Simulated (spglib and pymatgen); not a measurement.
**LiLuO$_{2}$: one structure**

Space group I4₁/amd, origin choice 1 (No. 141); a = b = 4.3096 Å, c = 9.9560 Å, α = β = γ = 90.00°

```
atom  site  symmetry       x       y       z
----  ----  --------  ------  ------  ------
Li      4b      -4m2  0.0000  0.0000  0.5000
Lu      4a      -4m2  0.0000  0.0000  0.0000
O       8e      2mm.  0.0000  0.0000  0.2239
```

Question: With the formal charges Li +1, Lu +3, O -2, give the electrostatic site potentials and the Ewald energy per formula unit.

Answer: Ewald energy -99.70 eV per LiLuO2 (-9620 kJ/mol). Potentials: Li (4b) -13.72 V, Lu (4a) -31.33 V, O (8e) 22.92 V (zero of potential: the cell average). This is the point-charge term alone, without repulsion, polarisation or covalency.

Structure: Materials Project mp-754605, relaxed with DFT. Analysis: spglib and pymatgen, 0.01 Å.
